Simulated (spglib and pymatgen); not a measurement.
Space group Pnma (No. 62); a = 7.3392 Å, b = 6.9188 Å, c = 5.5716 Å, α = β = γ = 90.00°

| atom | site | symmetry | x | y | z |
|---|---|---|---|---|---|
| Yb | 4c | .m. | 0.0224 | 0.2500 | 0.6340 |
| Si | 4c | .m. | 0.3766 | 0.2500 | 0.3683 |
| Pd | 8d | 1 | 0.1711 | 0.0517 | 0.1048 |

### Question
Generate every atomic position in the conventional cell.

### Answer
16 atoms, in fractional coordinates:

| atom | x | y | z |
|---|---|---|---|
| Yb | 0.0224 | 0.2500 | 0.6340 |
| Yb | 0.4776 | 0.7500 | 0.1340 |
| Yb | 0.5224 | 0.2500 | 0.8660 |
| Yb | 0.9776 | 0.7500 | 0.3660 |
| Si | 0.1234 | 0.7500 | 0.8683 |
| Si | 0.3766 | 0.2500 | 0.3683 |
| Si | 0.6234 | 0.7500 | 0.6317 |
| Si | 0.8766 | 0.2500 | 0.1317 |
| Pd | 0.1711 | 0.0517 | 0.1048 |
| Pd | 0.1711 | 0.4483 | 0.1048 |
| Pd | 0.3289 | 0.5517 | 0.6048 |
| Pd | 0.3289 | 0.9483 | 0.6048 |
| Pd | 0.6711 | 0.0517 | 0.3952 |
| Pd | 0.6711 | 0.4483 | 0.3952 |
| Pd | 0.8289 | 0.5517 | 0.8952 |
| Pd | 0.8289 | 0.9483 | 0.8952 |

Coordinates from mp-1189833 of the Materials Project (computed, not measured). Worked out with spglib and pymatgen to 0.01 Å.
